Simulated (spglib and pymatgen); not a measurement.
## Rb2Cr(BrCl)2: one structure

An unreduced description of a crystal follows.

```cif
data_Br4Cl4Cr2Rb4
_chemical_formula_sum 'Br4 Cl4 Cr2 Rb4'
_space_group_name_H-M_alt 'P 1'
_space_group_IT_number 1
_cell_length_a 9.28920
_cell_length_b 7.25945
_cell_length_c 10.25728
_cell_angle_alpha 44.949
_cell_angle_beta 106.054
_cell_angle_gamma 113.001
loop_
_space_group_symop_operation_xyz
  'x, y, z'
loop_
_atom_site_label
_atom_site_type_symbol
_atom_site_fract_x
_atom_site_fract_y
_atom_site_fract_z
_atom_site_occupancy
Br1 Br 0.97526 0.88268 0.37814 1
Br2 Br 0.36282 0.57646 0.37814 1
Br3 Br 0.36282 0.57646 0.87814 1
Br4 Br 0.97526 0.88268 0.87814 1
Cl1 Cl 0.66904 0.24976 0.61847 1
Cl2 Cl 0.66904 0.20938 0.13781 1
Cl3 Cl 0.66904 0.72872 0.11847 1
Cl4 Cl 0.66904 0.73042 0.63781 1
Cr1 Cr 0.66904 0.72957 0.87814 1
Cr2 Cr 0.66904 0.72957 0.37814 1
Rb1 Rb 0.39862 0.09436 0.87814 1
Rb2 Rb 0.39862 0.09436 0.37814 1
Rb3 Rb 0.93946 0.36478 0.87814 1
Rb4 Rb 0.93946 0.36478 0.37814 1
```

Task: Reduce this cell to its standard setting and name the space group.

Result: Orthorhombic, point group mmm, Pearson symbol oS28; the primitive cell holds 14 atoms. Sites, in one of the equivalent choices of origin:

Space group Cmce (No. 64); a = 17.101 Å, b = 7.259 Å, c = 7.247 Å, α = β = γ = 90.00°

```
atom  site  symmetry       x       y       z
----  ----  --------  ------  ------  ------
Rb      8d       2..  0.3648  0.0000  0.0000
Cr      4a     2/m..  0.0000  0.0000  0.0000
Br      8d       2..  0.1531  0.0000  0.0000
Cl      8f       m..  0.0000  0.2395  0.2403
```

Structure: Materials Project mp-1219755, relaxed with DFT. By spglib and pymatgen, symprec 0.01 Å.
